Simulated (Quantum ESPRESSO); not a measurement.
# Quantum ESPRESSO run on MgH2 (P4_2/mnm, 6 atoms in the cell): self-consistent single point

Level of theory: LDA (PZ), GBRV 1.5 ultrasoft (LDA) pseudopotentials (plane waves; Quantum ESPRESSO).

This input was run:

```fortran
&CONTROL
  calculation = 'scf'
  outdir = './tmp/'
  pseudo_dir = './'
  tprnfor = .true.
  tstress = .true.
/
&SYSTEM
  ibrav = 0
  nat = 6
  ntyp = 2
  ecutwfc = 40
  ecutrho = 200
  occupations = 'fixed'
  nbnd = 18
/
&ELECTRONS
  conv_thr = 1.0d-10
/
ATOMIC_SPECIES
Mg    24.3050  mg_lda_v1.4.uspp.F.UPF
H      1.0080  h_lda_v1.4.uspp.F.UPF
CELL_PARAMETERS {angstrom}
   4.516980000     0.000000000     0.000000000
   0.000000000     4.516980000     0.000000000
   0.000000000     0.000000000     3.019473000
ATOMIC_POSITIONS {angstrom}
Mg    2.258490000    2.258490000    1.509736500
Mg    0.000000000    0.000000000    0.000000000
H     3.141875779    3.141875779    0.000000000
H     1.375104221    1.375104221    0.000000000
H     3.633594221    0.883385779    1.509736500
H     0.883385779    3.633594221    1.509736500
K_POINTS {automatic}
5 5 7  0 0 0
```

The program printed (abridged):

```
     Message from routine setup:
     using ibrav=0 with symmetry is DISCOURAGED, use correct ibrav instead
     G-vector sticks info
     --------------------
     sticks:   dense  smooth     PW     G-vecs:    dense   smooth      PW
     Sum        1161     933    285                19769    14203    2385

     bravais-lattice index     =            0
     lattice parameter (alat)  =       8.5359  a.u.
     unit-cell volume          =     415.7422 (a.u.)^3
     number of atoms/cell      =            6
     number of atomic types    =            2
     number of electrons       =        24.00
     number of Kohn-Sham states=           18
     kinetic-energy cutoff     =      40.0000  Ry
     charge density cutoff     =     200.0000  Ry
     scf convergence threshold =      1.0E-10
     mixing beta               =       0.7000
     number of iterations used =            8  plain     mixing
     Exchange-correlation=  SLA  PZ   NOGX NOGC
                           (   1   1   0   0   0   0   0)

     crystal axes: (cart. coord. in units of alat)
               a(1) = (   1.000000   0.000000   0.000000 )
               a(2) = (   0.000000   1.000000   0.000000 )
               a(3) = (   0.000000   0.000000   0.668472 )

     reciprocal axes: (cart. coord. in units 2 pi/alat)
               b(1) = (  1.000000  0.000000  0.000000 )
               b(2) = (  0.000000  1.000000  0.000000 )
               b(3) = (  0.000000  0.000000  1.495950 )

     ./mg_lda_v1.4.uspp.F.UPF
     Pseudo is Ultrasoft, Zval = 10.0
     Using radial grid of  821 points,  7 beta functions with:
     Q(r) pseudized with  8 coefficients,  rinner =    1.200   1.200   1.200
                                                       1.200   1.200

     ./h_lda_v1.4.uspp.F.UPF
     Pseudo is Ultrasoft, Zval =  1.0
     Using radial grid of  615 points,  2 beta functions with:
     Q(r) pseudized with  8 coefficients,  rinner =    0.700

     atomic species   valence    mass     pseudopotential
     Mg               10.00    24.30500     Mg( 1.00)
     H                 1.00     1.00800     H ( 1.00)

     16 Sym. Ops., with inversion, found ( 8 have fractional translation)

   Cartesian axes

     site n.     atom                  positions (alat units)
         1        Mg     tau(   1) = (   0.5000000   0.5000000   0.3342358  )
         2        Mg     tau(   2) = (   0.0000000   0.0000000   0.0000000  )
         3        H      tau(   3) = (   0.6955700   0.6955700   0.0000000  )
         4        H      tau(   4) = (   0.3044300   0.3044300   0.0000000  )
         5        H      tau(   5) = (   0.8044300   0.1955700   0.3342358  )
         6        H      tau(   6) = (   0.1955700   0.8044300   0.3342358  )

     number of k points=    24
                       cart. coord. in units 2pi/alat
        k(    1) = (   0.0000000   0.0000000   0.0000000), wk =   0.0114286
        k(    2) = (   0.0000000   0.0000000   0.2137071), wk =   0.0228571
        k(    3) = (   0.0000000   0.0000000   0.4274142), wk =   0.0228571
   [... 21 lines left out ...]

     Dense  grid:    19769 G-vectors     FFT dimensions: (  40,  40,  30)

     Smooth grid:    14203 G-vectors     FFT dimensions: (  36,  36,  24)

     Initial potential from superposition of free atoms

     starting charge      23.3996, renormalised to      24.0000

     Self-consistent Calculation

     iteration #  1     ecut=    40.00 Ry     beta= 0.70
     Davidson diagonalization with overlap
     ethr =  1.00E-02,  avg # of iterations =  6.5

     total energy              =    -254.70481461 Ry
     estimated scf accuracy    <       0.54704676 Ry

     iteration #  2     ecut=    40.00 Ry     beta= 0.70
     Davidson diagonalization with overlap
     ethr =  2.28E-03,  avg # of iterations =  2.1

     total energy              =    -254.80659595 Ry
     estimated scf accuracy    <       0.01135366 Ry

     iteration #  3     ecut=    40.00 Ry     beta= 0.70
     Davidson diagonalization with overlap
     ethr =  4.73E-05,  avg # of iterations =  4.7

     total energy              =    -254.80790530 Ry
     estimated scf accuracy    <       0.00033457 Ry

   [... 2 blocks of this kind left out ...]

     iteration #  6     ecut=    40.00 Ry     beta= 0.70
     Davidson diagonalization with overlap
     ethr =  5.74E-10,  avg # of iterations =  2.0

     total energy              =    -254.80791383 Ry
     estimated scf accuracy    <       0.00000001 Ry

     iteration #  7     ecut=    40.00 Ry     beta= 0.70
     Davidson diagonalization with overlap
     ethr =  5.07E-11,  avg # of iterations =  2.0

     End of self-consistent calculation

          k = 0.0000 0.0000 0.0000 (  1779 PWs)   bands (ev):

   -71.4603 -71.4594 -38.9070 -38.9070 -38.8911 -38.8911 -38.8769 -38.8743
    -5.0452   0.0412   0.0412   1.0492   5.9254   6.2947  10.3666  10.3666
    12.1688  12.4293

          k = 0.0000 0.0000 0.2137 (  1775 PWs)   bands (ev):

   -71.4598 -71.4590 -38.9060 -38.9060 -38.8908 -38.8908 -38.8832 -38.8809
    -4.7372   0.2482   0.2482   1.0566   6.2605   6.3648   9.7168  10.5470
    10.5470  11.8717

   [... 22 blocks of this kind left out ...]

     highest occupied, lowest unoccupied level (ev):     1.4802    5.0654

!    total energy              =    -254.80791383 Ry
     estimated scf accuracy    <          8.8E-11 Ry

     The total energy is the sum of the following terms:
     one-electron contribution =    -220.80695314 Ry
     hartree contribution      =     105.96401507 Ry
     xc contribution           =     -35.63689217 Ry
     ewald contribution        =    -104.32808360 Ry

     convergence has been achieved in   7 iterations

     Forces acting on atoms (cartesian axes, Ry/au):

     atom    1 type  1   force =     0.00000000    0.00000000    0.00000000
     atom    2 type  1   force =     0.00000000    0.00000000    0.00000000
     atom    3 type  2   force =    -0.00017544   -0.00017544    0.00000000
     atom    4 type  2   force =     0.00017544    0.00017544    0.00000000
     atom    5 type  2   force =     0.00017544   -0.00017544   -0.00000000
     atom    6 type  2   force =    -0.00017544    0.00017544   -0.00000000

     Total force =     0.000496     Total SCF correction =     0.000000

          total   stress  (Ry/bohr**3)                   (kbar)     P=      -27.10
  -0.00017107   0.00000000   0.00000000          -25.17        0.00        0.00
   0.00000000  -0.00017107   0.00000000            0.00      -25.17        0.00
   0.00000000   0.00000000  -0.00021047            0.00        0.00      -30.96

   JOB DONE.
```

The run converged in 7 iterations.

The starting cell comes from a database of computed structures (which also holds hypothetical and non-ambient phases and stackings), without a prior relaxation at this level. Its lattice was rescaled by a random factor within 2.5 % of one.
